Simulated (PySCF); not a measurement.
Gas-phase reaction: 5 AlCl2NH2 = 3 AlCl3.NH3 + AlH + AlCl + N2

Method: PySCF energies plus ideal-gas RRHO corrections (1 bar). † marks an energy on the PBE0/def2-TZVP geometry and frequencies; other levels use their own. CCSD(T) freezes the core. 6-31G* has spherical d functions here. All species are closed-shell singlets. B3LYP is the form with VWN-RPA correlation. Adducts (AlCl3.NH3) have no counterpoise correction, and HF, PBE, BLYP, B3LYP and PBE0 lack dispersion. AlCl2NH2: computed as isolated molecules; such fragments, hydroxides, amides, oligomers or adducts are transient or little studied in the gas. CCSD(T) isn't extrapolated to the basis-set limit.

```
level              ΔH°(298 K), kJ
-----------------  --------------
B3LYP/6-31G*                  189
BLYP/def2-TZVP†                 …
CCSD(T)/def2-SVP†             162
HF/def2-TZVP†                   …
PBE/def2-SVP                    …
PBE0/def2-QZVP†                 …
PBE0/def2-TZVP                303
LDA/def2-TZVP†                350
```

Q: What belongs in the gaps?

A: 
- BLYP/def2-TZVP†, ΔH°(298 K), kJ: 285
- HF/def2-TZVP†, ΔH°(298 K), kJ: 239
- PBE/def2-SVP, ΔH°(298 K), kJ: 229
- PBE0/def2-QZVP†, ΔH°(298 K), kJ: 322
